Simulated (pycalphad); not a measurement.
Source of the numbers: pycalphad with the COST 507 light-alloy database (1999); pressure 1 atm. The database dates from 1999; later assessments differ in places, in temperatures and in the compounds included. Kinetics are ignored, which matters at the lower temperatures.

How does the equilibrium phase assembly of Al-3.23Cu-3.9Li (at.%) change on cooling from 1100 K to 400 K?


```
T (K)                 phases above                 phases below
-----  ---------------------------  ---------------------------
913.6                       liquid                 fcc + liquid
806.6                 fcc + liquid              ALCULI_TB + fcc
738.2              ALCULI_TB + fcc  ALCULI_T1 + ALCULI_TB + fcc
536.6  ALCULI_T1 + ALCULI_TB + fcc              ALCULI_T1 + fcc
451.2              ALCULI_T1 + fcc  ALCULI_T1 + ALCULI_T2 + fcc
```
Changes were sought between steps of 25 K, so a narrower field can be missed.

Database names, with the compositions (at.%) that they take in these runs: ALCULI_TB: Al 60 Cu 32 Li 8; ALCULI_T1: Al 50 Cu 25 Li 25; ALCULI_T2: Al 57 Li 32 Cu 11.
